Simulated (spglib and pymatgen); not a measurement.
Space group F-43m (No. 216); a = b = c = 7.178 Å, α = β = γ = 90.00°

| atom | site | symmetry | x | y | z |
|---|---|---|---|---|---|
| Y | 4a | -43m | 0.0000 | 0.0000 | 0.0000 |
| In | 4d | -43m | 0.7500 | 0.7500 | 0.7500 |
| Cu | 16e | .3m | 0.3753 | 0.3753 | 0.3753 |

Problem. Generate every atomic position in the conventional cell.

Solution. 24 atoms, in fractional coordinates:

| atom | x | y | z |
|---|---|---|---|
| Y | 0.0000 | 0.0000 | 0.0000 |
| Y | 0.0000 | 0.5000 | 0.5000 |
| Y | 0.5000 | 0.0000 | 0.5000 |
| Y | 0.5000 | 0.5000 | 0.0000 |
| In | 0.2500 | 0.2500 | 0.7500 |
| In | 0.2500 | 0.7500 | 0.2500 |
| In | 0.7500 | 0.2500 | 0.2500 |
| In | 0.7500 | 0.7500 | 0.7500 |
| Cu | 0.1247 | 0.1247 | 0.3753 |
| Cu | 0.1247 | 0.3753 | 0.1247 |
| Cu | 0.1247 | 0.6247 | 0.8753 |
| Cu | 0.1247 | 0.8753 | 0.6247 |
| Cu | 0.3753 | 0.1247 | 0.1247 |
| Cu | 0.3753 | 0.3753 | 0.3753 |
| Cu | 0.3753 | 0.6247 | 0.6247 |
| Cu | 0.3753 | 0.8753 | 0.8753 |
| Cu | 0.6247 | 0.1247 | 0.8753 |
| Cu | 0.6247 | 0.3753 | 0.6247 |
| Cu | 0.6247 | 0.6247 | 0.3753 |
| Cu | 0.6247 | 0.8753 | 0.1247 |
| Cu | 0.8753 | 0.1247 | 0.6247 |
| Cu | 0.8753 | 0.3753 | 0.8753 |
| Cu | 0.8753 | 0.6247 | 0.1247 |
| Cu | 0.8753 | 0.8753 | 0.3753 |

Structure: Materials Project mp-1071645, relaxed with DFT. Analysis: spglib and pymatgen, 0.01 Å.
